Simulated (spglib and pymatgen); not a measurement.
## Sr(SbPd)$_{2}$ in I4/mmm

Space group I4/mmm (No. 139); a = 4.6535 Å, b = 4.6535 Å, c = 10.8660 Å, α = 90.00°, β = 90.00°, γ = 90.00°

```json
[
 {"atom": "Sr", "site": "2a", "symmetry": "4/mmm", "x": "0.0000", "y": "0.0000", "z": "0.0000"},
 {"atom": "Sb", "site": "4e", "symmetry": "4mm", "x": "0.0000", "y": "0.0000", "z": "0.3664"},
 {"atom": "Pd", "site": "4d", "symmetry": "-4m2", "x": "0.0000", "y": "0.5000", "z": "0.2500"}
]
```

Problem. Do the factor-group analysis of the Γ-point phonons.

Solution. Point group 4/mmm, 5 atoms in the primitive cell, 15 modes. Γ = A1g + B1g + 2Eg + 3A2u + 3Eu. Acoustic: A2u + Eu. IR active: 2A2u + 2Eu. Raman active: A1g + B1g + 2Eg. Silent: none. (Labels as in phonopy's character tables, standard setting.)

Problem. State what symmetry allows for the dielectric, piezoelectric and elastic tensors.

Solution. 
| Property | Result |
|---|---|
| Point group | 4/mmm |
| Centre of inversion | yes |
| Chiral (Sohncke) group | no |
| Spontaneous polarisation | forbidden |
| Dielectric tensor | 2 independent; non-zero ε11, ε22, ε33 |
| Piezoelectric tensor | all zero |
| Elastic tensor | 6 independent; non-zero C11, C12, C13, C22, C23, C33, C44, C55, C66 |

(Cartesian frame: a along x, b in the xy plane; Voigt indices.)

Coordinates from mp-6961 of the Materials Project (computed, not measured). Analysis: spglib and pymatgen, 0.01 Å.
